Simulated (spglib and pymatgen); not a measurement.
Simulated powder pattern, Cu Kα, λ = 1.54184 Å (kinematic, ideal powder, no thermal factors, no anomalous dispersion; the 14 strongest lines at most, above 1 %, up to 2θ = 90°):

| 2θ (°) | I/Imax (%) |
|---|---|
| 16.41 | 15 |
| 23.28 | 100 |
| 33.16 | 46 |
| 37.21 | 8.0 |
| 40.92 | 48 |
| 47.61 | 33 |
| 53.64 | 22 |
| 59.25 | 11 |
| 64.54 | 25 |
| 69.61 | 5.2 |
| 74.51 | 13 |
| 79.30 | 15 |
| 84.02 | 6.4 |
| 88.70 | 12 |

Task: Which structure gives this pattern?
(A) CsHgCl3, Pm-3m (No. 221), a = b = c = 5.4028 Å, α = β = γ = 90.00°
(B) CsHgBr3, Pm-3m (No. 221), a = b = c = 5.6950 Å, α = β = γ = 90.00°
(C) Hg3(ClO)2, P2₁/c (No. 14), a = 6.4858 Å, b = 7.1041 Å, c = 6.9579 Å, α = γ = 90.00°, β = 113.75°
(D) CsHgF3, Pm-3m (No. 221), a = b = c = 4.5954 Å, α = β = γ = 90.00°

Result: A, CsHgCl3, Pm-3m (No. 221), a = b = c = 5.4028 Å, α = β = γ = 90.00°

Other candidates: Hg3(ClO)2, DFT-relaxed, Materials Project mp-22999; CsHgF3, DFT-relaxed, Materials Project mp-561947; CsHgBr3, DFT-relaxed, Materials Project mp-27718.

The structure is the DFT-relaxed one (GGA, GGA+U or r2SCAN) of Materials Project entry mp-570591. Analysis: spglib and pymatgen, 0.01 Å.
